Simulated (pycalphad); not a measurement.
Effect of Cr content in Al-Cr-Cu

All values are pycalphad results on the COST 507 light-alloy database (1999) (1 atm), not direct measurements. These are 1990s assessments: newer ones move some temperatures and phases. The system is extrapolated from its subsystems; higher-order compounds may be missing. Amounts are mole fractions of atoms.

**Question.** One of these alloys has its liquidus at 814 °C, its solidus at 613 °C, and holds fcc 0.88, AL13CR2 0.12 at 452 °C. Which?
(A) Al-2.39Cr-0.72Cu (at.%)
(B) Al-0.8Cr-0.72Cu (at.%)
(C) Al-3.18Cr-0.72Cu (at.%)
(D) Al-6.36Cr-0.72Cu (at.%)
(E) Al-1.59Cr-0.72Cu (at.%)

**Answer.** E, Al-1.59Cr-0.72Cu (at.%). The others: Al-0.8Cr-0.72Cu (at.%), liquidus 761, solidus 616; Al-2.39Cr-0.72Cu (at.%), liquidus 848, solidus 610; Al-3.18Cr-0.72Cu (at.%), liquidus 873, solidus 607; Al-6.36Cr-0.72Cu (at.%), liquidus 939, solidus 586

Database names, with the compositions (at.%) that they take in these runs: AL13CR2: Al 87 Cr 13.
